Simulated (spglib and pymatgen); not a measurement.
Ti3SnH in Pm-3m

Space group Pm-3m (No. 221); a = 4.1659 Å, b = 4.1659 Å, c = 4.1659 Å, α = 90.00°, β = 90.00°, γ = 90.00°

| atom | site | symmetry | x | y | z |
|---|---|---|---|---|---|
| Ti | 3c | 4/mm.m | 0.0000 | 0.5000 | 0.5000 |
| Sn | 1a | m-3m | 0.0000 | 0.0000 | 0.0000 |
| H | 1b | m-3m | 0.5000 | 0.5000 | 0.5000 |

Describe the stacking of atomic layers parallel to (111) and the surface mesh of an ideal cut.

Surface mesh 5.892 Å × 5.892 Å, angle 120.0°, area 30.06 Å². The stacking repeats (up to a lateral shift) every 2.405 Å. Layers (atoms within 0.1 Å grouped), per mesh:

```tsv
layer	height (Å)	atoms	gap to next (Å)
1	0.00	H	1.20
2	1.20	Sn Ti3	1.20
```

The structure is the DFT-relaxed one (GGA, GGA+U or r2SCAN) of Materials Project entry mp-644483. By spglib and pymatgen, symprec 0.01 Å.
